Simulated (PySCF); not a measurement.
Gas-phase reaction: NbCl₅ + H₂O → NbOCl₃ + H₂ + 2 Cl

Method: PySCF energies (xtb for GFN2) plus ideal-gas RRHO corrections (1 bar). † marks an energy on the PBE0/def2-TZVP geometry and frequencies; other levels use their own. MP2 freezes the core. Open shells (unrestricted): Cl (multiplicity 2, electronic degeneracy 6); the rest are closed-shell singlets. GFN2 has no spin-polarisation term. Spin-orbit splitting is ignored; it lowers the true energy and changes the entropy of Cl. Nb: scalar-relativistic def2 core potential, no spin-orbit coupling. MP2 isn't extrapolated to the basis-set limit; its ΔH°(298 K) is 345.4 kJ in def2-SVP and 417.1 kJ in def2-TZVPP. The harmonic model lacks anharmonicity and excited electronic states, which grow with temperature; levels with a mode under 35 cm⁻¹ are left out. Soft modes under 120 cm⁻¹ make the harmonic entropy rough for NbCl₅, NbOCl₃.

```csv
level,"ΔE electronic, kJ","ΔH°(298 K), kJ","ΔS°(298 K), J/K","ΔG°(1800 K), kJ"
GFN2-xTB,636,612,225,196
HF/def2-TZVP†,282,259,232,-172
MP2/def2-TZVPP†,441,417,232,-13
ωB97M-V/def2-TZVP†,460,437,232,6
ωB97X-V/def2-TZVP†,441,418,232,-12
```
ΔH° is lowest at HF/def2-TZVP† and highest at GFN2-xTB. No reference value is set beside these.
